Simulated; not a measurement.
Al (fcc), cell Al108, begun in the crystal structure [in the run: it stayed crystalline; mean temperature 568 K (target 580 K); density 2.60 g/cm³, volume +4 % from the start crystal's; one k-point, which a denser mesh shifts by 0.1 GPa in pressure and 0.04 eV/Å in forces]. 

Question: Sketch as numbers the mass-weighted velocity spectrum (vibrational or phonon density of states, unit area over THz) that PBE gives.

Answer: 
```tsv
f (THz)	total
0.3	0.000
1.1	0.002
1.8	0.014
2.6	0.064
3.4	0.12
4.1	0.17
4.9	0.20
5.7	0.20
6.4	0.099
7.2	0.11
8.0	0.14
8.7	0.089
9.5	0.048
10.2	0.021
11.0	0.012
11.8	0.007
12.5	0.005
13.3	0.004
14.1	0.002
14.8	0.001
```
Each row is the mean over a bin 0.8 THz wide; the run resolves 0.8 THz. So small a cell holds few wavevectors, so the spectrum is spikier than the bulk's.
